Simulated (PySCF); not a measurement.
Gas-phase reaction: 6 SiOCl₂ → 3 SiCl + 3 SiCl₃ + 2 O₃

Computed with PySCF and rigid-rotor harmonic-oscillator thermochemistry at 1 bar. † marks an energy on the PBE0/def2-TZVP geometry and frequencies. Open shells (unrestricted): SiCl (multiplicity 2, electronic degeneracy 4), SiCl₃ (multiplicity 2); the rest are closed-shell singlets. Spin-orbit splitting is ignored; it lowers the true energy and changes the entropy of SiCl. SiOCl₂: computed as isolated molecules; such fragments, hydroxides, amides, oligomers or adducts are transient or little studied in the gas. The harmonic model lacks anharmonicity and excited electronic states, which grow with temperature; levels with a mode under 35 cm⁻¹ are left out. Strong static correlation: O₃.

ΔH° and ΔS° at 298 K: HF/def2-TZVP† 2476 kJ, 342 J/K; PBE/def2-TZVP† 2285 kJ, 342 J/K; PBE0/def2-QZVP† 2403 kJ, 342 J/K; PBE0/def2-SVP† 2206 kJ, 342 J/K.

**Question.** With the heat capacities included, give log10 K (1 bar) at 500, 1200, 1400, 1600, 1800 K from HF/def2-TZVP†, PBE/def2-TZVP†, PBE0/def2-QZVP†, PBE0/def2-SVP†.

**Answer.** 
```csv
T (K),HF/def2-TZVP†,PBE/def2-TZVP†,PBE0/def2-QZVP†,PBE0/def2-SVP†
500,-240.8,-220.9,-233.2,-212.7
1200,-90.2,-81.9,-87.1,-78.5
1400,-74.9,-67.8,-72.2,-64.9
1600,-63.4,-57.2,-61.1,-54.6
1800,-54.5,-49.0,-52.4,-46.7
```
